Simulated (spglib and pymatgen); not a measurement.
NdScGe in I4/mmm

```cif
data_Ge4Nd4Sc4
_chemical_formula_sum 'Nd4 Sc4 Ge4'
_space_group_name_H-M_alt 'I4/mmm'
_space_group_IT_number 139
_space_group_name_Hall '-I 4 2'
_cell_length_a 4.31816
_cell_length_b 4.31816
_cell_length_c 16.00402
_cell_angle_alpha 90.000
_cell_angle_beta 90.000
_cell_angle_gamma 90.000
loop_
_atom_site_label
_atom_site_type_symbol
_atom_site_symmetry_multiplicity
_atom_site_Wyckoff_symbol
_atom_site_fract_x
_atom_site_fract_y
_atom_site_fract_z
_atom_site_occupancy
Nd1 Nd 4 e 0.00000 0.00000 0.32266 1
Sc1 Sc 4 c 0.00000 0.50000 0.00000 1
Ge1 Ge 4 e 0.00000 0.00000 0.12226 1
```

Task: Describe the stacking of atomic layers parallel to (001) and the surface mesh of an ideal cut.

Result: Surface mesh 4.318 Å × 4.318 Å, angle 90.0°, area 18.65 Å². The stacking repeats (up to a lateral shift) every 8.002 Å. Layers (atoms within 0.1 Å grouped), per mesh:

```tsv
layer	height (Å)	atoms	gap to next (Å)
1	0.00	Nd	0.88
2	0.88	Ge	1.96
3	2.84	Sc2	1.96
4	4.79	Ge	0.88
5	5.68	Nd	2.33
```

Coordinates from mp-4854 of the Materials Project (computed, not measured). Analysis: spglib and pymatgen, 0.01 Å.
